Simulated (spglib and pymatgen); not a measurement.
Hf9Re4B in P6₃/mmc

```cif
data_B2Hf18Re8
_chemical_formula_sum 'Hf18 Re8 B2'
_space_group_name_H-M_alt 'P63/mmc'
_space_group_IT_number 194
_space_group_name_Hall '-P 6c 2c'
_cell_length_a 8.44329
_cell_length_b 8.44329
_cell_length_c 8.57800
_cell_angle_alpha 90.000
_cell_angle_beta 90.000
_cell_angle_gamma 120.000
loop_
_atom_site_label
_atom_site_type_symbol
_atom_site_symmetry_multiplicity
_atom_site_Wyckoff_symbol
_atom_site_fract_x
_atom_site_fract_y
_atom_site_fract_z
_atom_site_occupancy
Hf1 Hf 12 k 0.20110 0.40220 0.05445 1
Hf2 Hf 6 h 0.53998 0.07997 0.25000 1
Re1 Re 6 h 0.22090 0.11045 0.25000 1
Re2 Re 2 a 0.00000 0.00000 0.00000 1
B1 B 2 c 0.33333 0.66667 0.25000 1
```

**Question.** Do the factor-group analysis of the Γ-point phonons.

**Answer.** Point group 6/mmm, 28 atoms in the primitive cell, 84 modes. Γ = 4A1g + 3A2g + 5B1g + B2g + 5E1g + 8E2g + A1u + 6A2u + 3B1u + 5B2u + 9E1u + 6E2u. Acoustic: A2u + E1u. IR active: 5A2u + 8E1u. Raman active: 4A1g + 5E1g + 8E2g. Silent: 3A2g + 5B1g + B2g + A1u + 3B1u + 5B2u + 6E2u. (Labels as in phonopy's character tables, standard setting.)

Coordinates from mp-1193562 of the Materials Project (computed, not measured). By spglib and pymatgen, symprec 0.01 Å.
